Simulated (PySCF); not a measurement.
Input for PySCF: R-HF/3-21G on C2H6GeO (SMILES C=[CH][GeH2][OH]), a point of a torsion scan.

```python
from pyscf import gto, scf, dft, mp
from pyscf.data.elements import chemcore

mol = gto.M(
    atom='''
    C     1.83388416   -0.02433287    0.08901703
    C     0.63352860    0.02457070   -0.46401988
    Ge   -1.02676860    0.37407015    0.49196856
    O    -2.15982684   -0.76982237   -0.19527008
    H     1.97832525    0.15411600    1.14304744
    H     2.72500852   -0.24101306   -0.48157159
    H     0.52802465   -0.16525133   -1.52536269
    H    -1.60560384    1.75314538    0.26472834
    H    -0.92662402    0.13130920    1.98236379
    H    -2.86585497   -1.09209828    0.35858843
    ''',
    basis='3-21g',
    charge=0, spin=0, verbose=3, max_memory=1800)
mf = scf.RHF(mol)
mf.conv_tol = 1e-8
mf.max_cycle = 100
mf.kernel()
if not mf.converged:
    mf = mf.newton().run(mf.mo_coeff, mf.mo_occ)
```

Problem. Give the final energy of this run.

Solution. -2218.5851 hartree.
